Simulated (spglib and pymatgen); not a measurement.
## RhSe$_{2}$ in Pa-3

Space group Pa-3 (No. 205); a = b = c = 6.0503 Å, α = β = γ = 90.00°

| atom | site | symmetry | x | y | z |
|---|---|---|---|---|---|
| Rh | 4a | .-3. | 0.0000 | 0.0000 | 0.0000 |
| Se | 8c | .3. | 0.3773 | 0.3773 | 0.3773 |

**Question.** Expand the sites to the full conventional cell.

**Answer.** 12 atoms, in fractional coordinates:

| atom | x | y | z |
|---|---|---|---|
| Rh | 0.0000 | 0.0000 | 0.0000 |
| Rh | 0.0000 | 0.5000 | 0.5000 |
| Rh | 0.5000 | 0.0000 | 0.5000 |
| Rh | 0.5000 | 0.5000 | 0.0000 |
| Se | 0.1227 | 0.6227 | 0.8773 |
| Se | 0.1227 | 0.8773 | 0.3773 |
| Se | 0.3773 | 0.1227 | 0.8773 |
| Se | 0.3773 | 0.3773 | 0.3773 |
| Se | 0.6227 | 0.6227 | 0.6227 |
| Se | 0.6227 | 0.8773 | 0.1227 |
| Se | 0.8773 | 0.1227 | 0.6227 |
| Se | 0.8773 | 0.3773 | 0.1227 |

Structure: Materials Project mp-983, relaxed with DFT. Worked out with spglib and pymatgen to 0.01 Å.
